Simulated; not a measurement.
DFT, PBE, plane waves, the program's default PAW files: NaRh(SO4)2, atoms displaced (from the phase in space group 12, mp-1210084) (O8NaS2Rh), 12 atoms, spin-polarised from a ferromagnetic start (1 μB on Rh), ending non-magnetic. Basis and mesh were picked for this test and aren't claimed converged.

```json
{
  "cell": "4.77, 4.77, 7.22 Å; 92.4, 92.4, 66.6°",
  "distance_to_the_nearest_atom": "1.42 to 2.42 Å",
  "task": "single point",
  "k mesh": "4×4×4",
  "hamiltonian.xc": "pbe",
  "kind_of_files": "paw",
  "scf.occupations.method": "fermi_dirac",
  "scf.occupations.width": "0.05 eV",
  "output.forces": "true",
  "magnetization.spin_polarized": "true",
  "binding of workers (--pin)": "off",
  "k-point pools (--kpoint-pools)": "1",
  "memory maximum (--max-ram)": "8GiB",
  "accuracy": "medium (default)",
  "basis.precision": "auto (default)",
  "basis.xc_grid": "2 (default)",
  "scf.eigensolver.kind": "auto (default)",
  "scf.mixing.algorithm": "auto (default)",
  "scf.mixing.preconditioner": "auto (default)",
  "scf.convergence.dr2_threshold": "1e-07 (default)",
  "scf.lower_state_search": "light (default)",
  "k-points after symmetry (for each spin)": "36",
  "bands_at_the_start": "56",
  "electrons": "86",
  "plane waves at Γ": "2915",
  "cutoff (eV)": "420",
  "FFT grid": "32×32×50",
  "symmetry_operations": "1"
}
```

One run each. The counts of a restarted run leave out the earlier run.

All on 4 threads. Base settings, kept where nothing else is said: earlier_run = none (default) (scf.initial_density.chi_scale, scf.initial_density.normalization, checkpoint.read, checkpoint.density_extrapolation, kpoints.initial_grid not set). The settings tried:
- scf.initial_density.chi_scale = 0.1
- kpoints.initial_grid = auto
- checkpoint.read = first.ck, earlier_run = first_atom_moved_ang=0 orbitals_saved=false scf.convergence.dr2_threshold=0.001
- checkpoint.read = first.ck, earlier_run = first_atom_moved_ang=0.03 orbitals_saved=true, checkpoint.density_extrapolation = none
- checkpoint.read = first.ck, earlier_run = first_atom_moved_ang=0.3 orbitals_saved=false
- scf.initial_density.chi_scale = 0, scf.initial_density.normalization = cell
- checkpoint.read = first.ck, earlier_run = first_atom_moved_ang=0.03 orbitals_saved=false
- checkpoint.read = first.ck, earlier_run = first_atom_moved_ang=0 orbitals_saved=true scf.convergence.dr2_threshold=0.001
- the base settings
- checkpoint.read = first.ck, earlier_run = first_atom_moved_ang=0.1 orbitals_saved=false, checkpoint.density_extrapolation = none
- checkpoint.read = first.ck, earlier_run = first_atom_moved_ang=0 orbitals_saved=false hamiltonian.xc=lda
- checkpoint.read = first.ck, earlier_run = first_atom_moved_ang=0.1 orbitals_saved=false
- checkpoint.read = first.ck, earlier_run = first_atom_moved_ang=0 orbitals_saved=false kpoints.mp_grid.grid=2×2×2
- checkpoint.read = first.ck, earlier_run = first_atom_moved_ang=0.1 orbitals_saved=false, checkpoint.density_extrapolation = follow_atoms

### Question
Predict which of these converge in the fewest SCF iterations (all cycles of the run, searches included).

### Answer
Fewest SCF iterations (all cycles of the run, searches included), with those close behind: checkpoint.read = first.ck, earlier_run = first_atom_moved_ang=0 orbitals_saved=true scf.convergence.dr2_threshold=0.001 (2); checkpoint.read = first.ck, earlier_run = first_atom_moved_ang=0 orbitals_saved=false scf.convergence.dr2_threshold=0.001 (3). Most among those that reach the base run's result: kpoints.initial_grid = auto (24). All converged.

```tsv
setting	SCF iterations (all cycles of the run, searches included)	applications of H to a band	end
checkpoint.read = first.ck, earlier_run = first_atom_moved_ang=0 orbitals_saved=true scf.convergence.dr2_threshold=0.001	2	23434	converged
checkpoint.read = first.ck, earlier_run = first_atom_moved_ang=0 orbitals_saved=false scf.convergence.dr2_threshold=0.001	3	58600	converged
checkpoint.read = first.ck, earlier_run = first_atom_moved_ang=0 orbitals_saved=false kpoints.mp_grid.grid=2×2×2	6	63142	converged
checkpoint.read = first.ck, earlier_run = first_atom_moved_ang=0.03 orbitals_saved=false	7	65729	converged
checkpoint.read = first.ck, earlier_run = first_atom_moved_ang=0.1 orbitals_saved=false	8	74390	converged
checkpoint.read = first.ck, earlier_run = first_atom_moved_ang=0.3 orbitals_saved=false	9	78995	converged
checkpoint.read = first.ck, earlier_run = first_atom_moved_ang=0 orbitals_saved=false hamiltonian.xc=lda	9	79749	converged
checkpoint.read = first.ck, earlier_run = first_atom_moved_ang=0.03 orbitals_saved=true, checkpoint.density_extrapolation = none	10	76638	converged
scf.initial_density.chi_scale = 0, scf.initial_density.normalization = cell	11	95241	converged
checkpoint.read = first.ck, earlier_run = first_atom_moved_ang=0.1 orbitals_saved=false, checkpoint.density_extrapolation = none	11	87038	converged
the base settings	12	101050	converged
scf.initial_density.chi_scale = 0.1	12	101050	converged
checkpoint.read = first.ck, earlier_run = first_atom_moved_ang=0.1 orbitals_saved=false, checkpoint.density_extrapolation = follow_atoms	12	103746	converged
kpoints.initial_grid = auto	24	123117	converged
```

Keys are those of the program.
